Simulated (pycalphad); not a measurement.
CALPHAD calculation (pycalphad, COST 507 light-alloy database (1999)), 1 atm. These are 1990s assessments: newer ones move some temperatures and phases. Phase fractions are per mole of atoms.

Task: Compare equilibrium and Scheil-Gulliver solidification of Al-8.06Sn-0.53Zn (at.%).

Result: Both start at the liquidus, 893 K. In full equilibrium the last liquid goes at 498 K (range 395 K), and at 480 K the alloy holds fcc + bct (Sn). With no diffusion in the solid (Scheil-Gulliver, steps of 2 K) the liquid lasts to an invariant point at 471 K (range 422 K), where the last 0.02 of it freezes; the solid then holds fcc 0.92, bct (Sn) 0.08, hcp (Zn) under 0.01.

| last step ahead of the change, T (K) | liquid left there | liquid composition there (at.%) | solids forming below it |
|---|---|---|---|
| 893 | 1.00 | 8.1 Sn, 0.53 Zn | fcc |
| 495 | 0.08 | 95.2 Sn, 3.1 Zn | bct (Sn) + fcc |
| 471 | 0.02 | 85.4 Sn, 13.4 Zn | bct (Sn) + fcc + hcp (Zn) |
Solids once formed stay as they are in this model, so peritectic reactions do not proceed; the changes are located to one step.
